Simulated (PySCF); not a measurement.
Gas-phase reaction: 6 H₂CSiH₂ → 3 vinylsilane + Si + Si₂H₆

Method: PySCF energies plus ideal-gas RRHO corrections (1 bar). † marks an energy on the PBE0/def2-TZVP geometry and frequencies; other levels use their own. CCSD(T) freezes the core. 6-31G* has spherical d functions here. Open shells (unrestricted): Si (multiplicity 3, electronic degeneracy 9); the rest are closed-shell singlets. Spin-orbit splitting is ignored; it lowers the true energy and changes the entropy of Si. B3LYP is the form with VWN-RPA correlation. H₂CSiH₂: computed as isolated molecules; such fragments, hydroxides, amides, oligomers or adducts are transient or little studied in the gas. CCSD(T) isn't extrapolated to the basis-set limit; its ΔH°(298 K) is -401.6 kJ in def2-SVP and -361.4 kJ in def2-TZVPP. The harmonic model lacks anharmonicity and excited electronic states, which grow with temperature; levels with a mode under 35 cm⁻¹ are left out. Internal rotation in vinylsilane, Si₂H₆ is treated as a harmonic vibration of one conformer, which makes the entropy rough.

ΔH° and ΔS° at 298 K: B3LYP/6-31G* -394 kJ, -174 J/K; BLYP/def2-TZVP† -289 kJ, -169 J/K; CCSD(T)/def2-SVP† -402 kJ, -169 J/K; HF/6-31G* -637 kJ, -169 J/K; HF/def2-TZVP† -579 kJ, -169 J/K.

Problem. With the heat capacities included, give log10 K (1 bar) at 500, 600, 1000, 1800, 2000 K from B3LYP/6-31G*, BLYP/def2-TZVP†, CCSD(T)/def2-SVP†, HF/6-31G*, HF/def2-TZVP†.

Solution. 
```csv
T (K),B3LYP/6-31G*,BLYP/def2-TZVP†,CCSD(T)/def2-SVP†,HF/6-31G*,HF/def2-TZVP†
500,32.1,21.4,33.1,57.7,51.6
600,25.2,16.3,26.1,46.6,41.5
1000,11.5,6.3,12.1,24.4,21.4
1800,2.6,-0.1,3.2,9.9,8.3
2000,1.6,-0.9,2.1,8.1,6.7
```
